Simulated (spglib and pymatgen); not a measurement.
Space group P2/c (No. 13); a = 5.133 Å, b = 5.463 Å, c = 5.323 Å, α = γ = 90.00°, β = 96.52°

```
atom  site  symmetry       x       y       z
----  ----  --------  ------  ------  ------
Tb      2e         2  0.0000  0.2347  0.7500
Ta      2f         2  0.5000  0.3052  0.2500
O       4g         1  0.7318  0.4378  0.0092
O       4g         1  0.2518  0.0830  0.0997
```

Task: Which reflections appear in the electron diffraction pattern down [010]?

Result: one of each Friedel pair, out to 0.91 1/Å (kinematic intensities, thin crystal, no double diffraction; above 0.5 % of the strongest):

```tsv
hkl	g (1/Å)	d (Å)	I (%)
002	0.378	2.644	52
200	0.392	2.550	32
1 0 -2	0.406	2.465	2.5
102	0.445	2.246	2.8
2 0 -2	0.513	1.950	100
202	0.575	1.740	82
302	0.735	1.361	2.2
004	0.756	1.322	32
400	0.784	1.275	54
2 0 -4	0.811	1.232	25
4 0 -2	0.831	1.203	14
204	0.891	1.123	20
402	0.909	1.101	12
```

Coordinates from mp-12932 of the Materials Project (computed, not measured). By spglib and pymatgen, symprec 0.01 Å.
